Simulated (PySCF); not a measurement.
Gas-phase reaction: WO3 + 2 ClO ⇌ WO2Cl2 + O3

Method: PySCF energies plus ideal-gas RRHO corrections (1 bar). † marks an energy on the PBE0/def2-TZVP geometry and frequencies; other levels use their own. Open shells (unrestricted): ClO (multiplicity 2, electronic degeneracy 4); the rest are closed-shell singlets. Spin-orbit splitting is ignored; it lowers the true energy and changes the entropy of ClO. W: scalar-relativistic def2 core potential, no spin-orbit coupling. The harmonic model lacks anharmonicity and excited electronic states, which grow with temperature; levels with a mode under 35 cm⁻¹ are left out. Strong static correlation: O3. Soft modes under 120 cm⁻¹ make the harmonic entropy rough for WO2Cl2.

```json
[
 {"level": "M06-2X/def2-TZVP†", "ΔE electronic, kJ": "-352", "ΔH°(298 K), kJ": "-344", "ΔS°(298 K), J/K": "-160", "ΔG°(2500 K), kJ": "43"},
 {"level": "PBE/def2-TZVP†", "ΔE electronic, kJ": "-380", "ΔH°(298 K), kJ": "-372", "ΔS°(298 K), J/K": "-160", "ΔG°(2500 K), kJ": "16"},
 {"level": "PBE0/def2-QZVP†", "ΔE electronic, kJ": "-352", "ΔH°(298 K), kJ": "-344", "ΔS°(298 K), J/K": "-160", "ΔG°(2500 K), kJ": "43"},
 {"level": "PBE0/def2-TZVP", "ΔE electronic, kJ": "-360", "ΔH°(298 K), kJ": "-352", "ΔS°(298 K), J/K": "-160", "ΔG°(2500 K), kJ": "36"},
 {"level": "r2SCAN/def2-TZVP†", "ΔE electronic, kJ": "-376", "ΔH°(298 K), kJ": "-368", "ΔS°(298 K), J/K": "-160", "ΔG°(2500 K), kJ": "20"},
 {"level": "ωB97M-V/def2-TZVP†", "ΔE electronic, kJ": "-367", "ΔH°(298 K), kJ": "-359", "ΔS°(298 K), J/K": "-160", "ΔG°(2500 K), kJ": "28"},
 {"level": "ωB97X-V/def2-TZVP†", "ΔE electronic, kJ": "-369", "ΔH°(298 K), kJ": "-361", "ΔS°(298 K), J/K": "-160", "ΔG°(2500 K), kJ": "26"}
]
```
ΔH° is lowest at PBE/def2-TZVP† and highest at PBE0/def2-QZVP†. No reference value is set beside these.
